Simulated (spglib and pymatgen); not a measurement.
Space group Cm (No. 8); a = 8.4523 Å, b = 3.1529 Å, c = 13.0005 Å, α = 90.00°, β = 95.32°, γ = 90.00°

```csv
atom,site,symmetry,x,y,z
Cr,2a,m,0.4458,0.0000,0.6036
P,2a,m,0.1499,0.0000,0.5542
P,2a,m,0.1506,0.5000,0.0494
P,2a,m,0.3483,0.0000,0.9463
P,2a,m,0.3504,0.5000,0.4584
P,2a,m,0.3774,0.5000,0.7289
P,2a,m,0.3761,0.0000,0.2403
P,2a,m,0.1213,0.5000,0.7547
P,2a,m,0.1252,0.0000,0.2654
W,2a,m,0.4452,0.5000,0.1036
W,2a,m,0.0540,0.0000,0.8929
W,2a,m,0.0559,0.5000,0.4024
```

Expand the sites to the full conventional cell.

24 atoms, in fractional coordinates:

| atom | x | y | z |
|---|---|---|---|
| Cr | 0.4458 | 0.0000 | 0.6036 |
| Cr | 0.9458 | 0.5000 | 0.6036 |
| P | 0.1499 | 0.0000 | 0.5542 |
| P | 0.6499 | 0.5000 | 0.5542 |
| P | 0.1506 | 0.5000 | 0.0494 |
| P | 0.6506 | 0.0000 | 0.0494 |
| P | 0.3483 | 0.0000 | 0.9463 |
| P | 0.8483 | 0.5000 | 0.9463 |
| P | 0.3504 | 0.5000 | 0.4583 |
| P | 0.8504 | 0.0000 | 0.4583 |
| P | 0.3774 | 0.5000 | 0.7289 |
| P | 0.8774 | 0.0000 | 0.7289 |
| P | 0.3761 | 0.0000 | 0.2403 |
| P | 0.8761 | 0.5000 | 0.2403 |
| P | 0.1213 | 0.5000 | 0.7547 |
| P | 0.6213 | 0.0000 | 0.7547 |
| P | 0.1252 | 0.0000 | 0.2654 |
| P | 0.6252 | 0.5000 | 0.2654 |
| W | 0.4452 | 0.5000 | 0.1036 |
| W | 0.9452 | 0.0000 | 0.1036 |
| W | 0.0540 | 0.0000 | 0.8929 |
| W | 0.5540 | 0.5000 | 0.8929 |
| W | 0.0559 | 0.5000 | 0.4024 |
| W | 0.5559 | 0.0000 | 0.4024 |

The structure is the DFT-relaxed one (GGA, GGA+U or r2SCAN) of Materials Project entry mp-1226193. By spglib and pymatgen, symprec 0.01 Å.
